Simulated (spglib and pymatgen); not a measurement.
An unreduced description of a crystal follows.

```xyz
32
Lattice="9.8470 0.0000 -12.3836 3.3190 0.0000 -12.3836 -3.3190 6.4308 12.3836" Properties=species:S:1:pos:R:3 pbc="T T T"
Cr     7.2918     0.8029   -13.4725
Cr     5.6323     3.8602    -7.2807
Cr    -0.0950     6.1945     5.0546
Cr     9.1582     0.6448   -16.1251
Cr     3.3790     1.6840    -9.8850
Cr     7.4987     4.0183    -9.9333
Cr     1.5645     4.8994    -1.1372
Cr     1.7195     2.9791    -3.6932
I      4.3717     4.1322    -0.4363
I      9.3502     0.5309   -19.0117
I      5.4403     3.7463    -4.3941
I      7.0998     0.9168   -10.5859
O      2.1453     2.8209    -5.6473
O      2.0759     5.0042    -3.1768
O      5.2445     0.5245   -13.4552
O      9.3332     0.9586   -14.0087
O      5.4573     4.1740    -9.3971
O      1.2081     2.8743    -1.6536
O      0.4858     1.8422     0.5445
O      1.1387     5.0576     0.8169
O      3.5850     4.1386    -7.2634
O      7.6737     3.7045    -7.8169
O      2.8676     1.7888    -7.8454
O     -0.3011     3.7399     2.4330
O     -0.5208     6.0363     7.0088
O      0.4164     6.0897     3.0150
O      7.1168     0.4891   -15.5889
O      1.3584     0.9232    -3.7588
P     -0.7952     6.3109     8.4564
P      0.7602     1.5676    -0.9031
P      2.4197     3.0955    -7.0950
P      0.8643     4.7830     2.2646
```

What is the symmetry of this crystal? Give space group, standard cell and sites.

Monoclinic, point group 2/m, Pearson symbol mP32; the primitive cell holds 32 atoms. Sites, in one of the equivalent choices of origin:

Space group P2₁/c (No. 14); a = 6.528 Å, b = 6.431 Å, c = 12.821 Å, α = γ = 90.00°, β = 105.00°

```
atom  site  symmetry       x       y       z
----  ----  --------  ------  ------  ------
Cr      4e         1  0.5406  0.3507  0.1032
Cr      4e         1  0.0885  0.4877  0.3929
P       4e         1  0.5730  0.3688  0.3779
I       4e         1  0.0006  0.9700  0.3402
O       4e         1  0.5556  0.3261  0.2610
O       4e         1  0.5352  0.1656  0.4385
O       4e         1  0.5986  0.0310  0.1085
O       4e         1  0.2022  0.9635  0.0638
```

Coordinates from mp-557217 of the Materials Project (computed, not measured). Worked out with spglib and pymatgen to 0.01 Å.
